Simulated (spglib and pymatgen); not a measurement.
Space group Pnma (No. 62); a = 9.4383 Å, b = 6.9326 Å, c = 5.1959 Å, α = 90.00°, β = 90.00°, γ = 90.00°

```tsv
atom	site	symmetry	x	y	z
Na	4b	-1	0.0000	0.0000	0.5000
Na	4c	.m.	0.1434	0.7500	0.0197
S	4c	.m.	0.1790	0.2500	0.0125
O	4c	.m.	0.3359	0.2500	0.0327
O	4c	.m.	0.1350	0.2500	0.7386
O	8d	1	0.1229	0.0768	0.1404
```

The cell is strained by +3 % along [100]; perpendicular directions and fractional coordinates are kept.

Question: Which space group has the crystal after this change?

Answer: Orthorhombic, point group mmm (order 8, from 8), Pearson symbol oP28. (No energy is implied.) Sites in one of the equivalent settings:

Space group Pnma (No. 62); a = 9.7214 Å, b = 6.9326 Å, c = 5.1959 Å, α = β = γ = 90.00°

| atom | site | symmetry | x | y | z |
|---|---|---|---|---|---|
| Na | 4b | -1 | 0.0000 | 0.0000 | 0.5000 |
| Na | 4c | .m. | 0.1434 | 0.7500 | 0.0197 |
| S | 4c | .m. | 0.1790 | 0.2500 | 0.0125 |
| O | 4c | .m. | 0.3359 | 0.2500 | 0.0327 |
| O | 4c | .m. | 0.1350 | 0.2500 | 0.7386 |
| O | 8d | 1 | 0.1229 | 0.0768 | 0.1404 |

Coordinates from mp-505274 of the Materials Project (computed, not measured). Worked out with spglib and pymatgen to 0.01 Å.
